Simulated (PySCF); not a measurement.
Gas-phase reaction: 2 Al + 2 C2H5 = Al2H6 + 4 CH

Method: PySCF energies plus ideal-gas RRHO corrections (1 bar). S°(298 K) at PBE0/def2-TZVP differs from the NASA 1993 table for C2H5 (+9 J/mol/K); whether the harmonic model or the table's entry is off was not settled. † marks an energy on the PBE0/def2-TZVP geometry and frequencies; other levels use their own. 6-31G* has spherical d functions here. Open shells (unrestricted): Al (multiplicity 2, electronic degeneracy 6), C2H5 (multiplicity 2), CH (multiplicity 2, electronic degeneracy 4); the rest are closed-shell singlets. Spin-orbit splitting is ignored; it lowers the true energy and changes the entropy of Al, CH. B3LYP is the form with VWN-RPA correlation. Al2H6: computed as isolated molecules; such fragments, hydroxides, amides, oligomers or adducts are transient or little studied in the gas. The harmonic model lacks anharmonicity and excited electronic states, which grow with temperature; levels with a mode under 35 cm⁻¹ are left out. Internal rotation in C2H5 is treated as a harmonic vibration of one conformer, which makes the entropy rough. Warning, spin contamination: CH (B3LYP/def2-TZVP†, BLYP/def2-TZVP†, M06-2X/def2-TZVP†).

ΔH° and ΔS° at 298 K: B3LYP/6-31G* 1659 kJ, 166 J/K; B3LYP/def2-TZVP† 1599 kJ, 165 J/K; BLYP/def2-TZVP† 1594 kJ, 165 J/K; M06-2X/def2-TZVP† 1623 kJ, 165 J/K.

Q: With the heat capacities included, give log10 K (1 bar) at 800, 1000, 1600, 1800, 2000 K from B3LYP/6-31G*, B3LYP/def2-TZVP†, BLYP/def2-TZVP†, M06-2X/def2-TZVP†.

A: 
```csv
T (K),B3LYP/6-31G*,B3LYP/def2-TZVP†,BLYP/def2-TZVP†,M06-2X/def2-TZVP†
800,-98.8,-95.0,-94.7,-96.6
1000,-76.9,-73.9,-73.6,-75.1
1600,-43.9,-42.1,-41.9,-42.8
1800,-37.8,-36.2,-36.0,-36.9
2000,-32.9,-31.4,-31.3,-32.1
```
